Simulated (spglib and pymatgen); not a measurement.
Simulated powder pattern, Co Kα, λ = 1.79026 Å (kinematic, ideal powder, no thermal factors, no anomalous dispersion; the 14 strongest lines at most, above 1 %, up to 2θ = 90°):

| 2θ (°) | I/Imax (%) |
|---|---|
| 41.88 | 22 |
| 44.23 | 93 |
| 45.85 | 42 |
| 48.67 | 60 |
| 50.49 | 100 |
| 52.52 | 78 |
| 53.79 | 94 |
| 55.08 | 79 |
| 56.49 | 58 |
| 57.59 | 44 |
| 62.35 | 45 |
| 62.89 | 23 |
| 65.02 | 47 |
| 87.79 | 19 |

Task: To which candidate does the pattern belong?
A) Fe2Si, P-3m1 (No. 164), a = b = 3.8999 Å, c = 4.8174 Å, α = β = 90.00°, γ = 120.00°
B) Fe3B, Pnma (No. 62), a = 5.4062 Å, b = 6.6614 Å, c = 4.3635 Å, α = β = γ = 90.00°
C) FeS2, Pnnm (No. 58), a = 4.4256 Å, b = 5.3965 Å, c = 3.3777 Å, α = β = γ = 90.00°
D) FeB4, Pnnm (No. 58), a = 4.5096 Å, b = 5.2505 Å, c = 2.9971 Å, α = β = γ = 90.00°

Result: B, Fe3B, Pnma (No. 62), a = 5.4062 Å, b = 6.6614 Å, c = 4.3635 Å, α = β = γ = 90.00°

Other candidates: FeS2, DFT-relaxed, Materials Project mp-1522; Fe2Si, DFT-relaxed, Materials Project mp-22787; FeB4, DFT-relaxed, Materials Project mp-1079437.

Coordinates from mp-973682 of the Materials Project (computed, not measured). By spglib and pymatgen, symprec 0.01 Å.
